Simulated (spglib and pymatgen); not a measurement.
# MnBiO3 structure problem

Here is the system:

```
CELL_PARAMETERS angstrom
      5.73731     0.00000     0.00000
      0.00000     7.75656     0.00000
      0.00000     0.00000     5.60291
ATOMIC_POSITIONS crystal
  Mn 0.00000 0.50000 0.50000
  Mn 0.50000 0.50000 0.00000
  Mn 0.50000 0.00000 0.00000
  Mn 0.00000 0.00000 0.50000
  Bi 0.45544 0.75000 0.50645
  Bi 0.54456 0.25000 0.49355
  Bi 0.04456 0.25000 0.00645
  Bi 0.95544 0.75000 0.99355
  O  0.03485 0.75000 0.39593
  O  0.96515 0.25000 0.60407
  O  0.46515 0.25000 0.89593
  O  0.53485 0.75000 0.10407
  O  0.71132 0.54872 0.67499
  O  0.28868 0.45128 0.32501
  O  0.78868 0.45128 0.17499
  O  0.21132 0.54872 0.82501
  O  0.21132 0.95128 0.82501
  O  0.78868 0.04872 0.17499
  O  0.28868 0.04872 0.32501
  O  0.71132 0.95128 0.67499
```

What is the symmetry of this crystal? Give space group, standard cell and sites.

Orthorhombic, point group mmm, Pearson symbol oP20; the primitive cell holds 20 atoms. Sites, in one of the equivalent choices of origin:

Space group Pnma (No. 62); a = 5.737 Å, b = 7.757 Å, c = 5.603 Å, α = β = γ = 90.00°

```json
[
 {"atom": "Mn", "site": "4b", "symmetry": "-1", "x": "0.0000", "y": "0.0000", "z": "0.5000"},
 {"atom": "Bi", "site": "4c", "symmetry": ".m.", "x": "0.0446", "y": "0.2500", "z": "0.0065"},
 {"atom": "O", "site": "4c", "symmetry": ".m.", "x": "0.0348", "y": "0.7500", "z": "0.3959"},
 {"atom": "O", "site": "8d", "symmetry": "1", "x": "0.2887", "y": "0.0487", "z": "0.3250"}
]
```

The structure is the DFT-relaxed one (GGA, GGA+U or r2SCAN) of Materials Project entry mp-1105271. By spglib and pymatgen, symprec 0.01 Å.
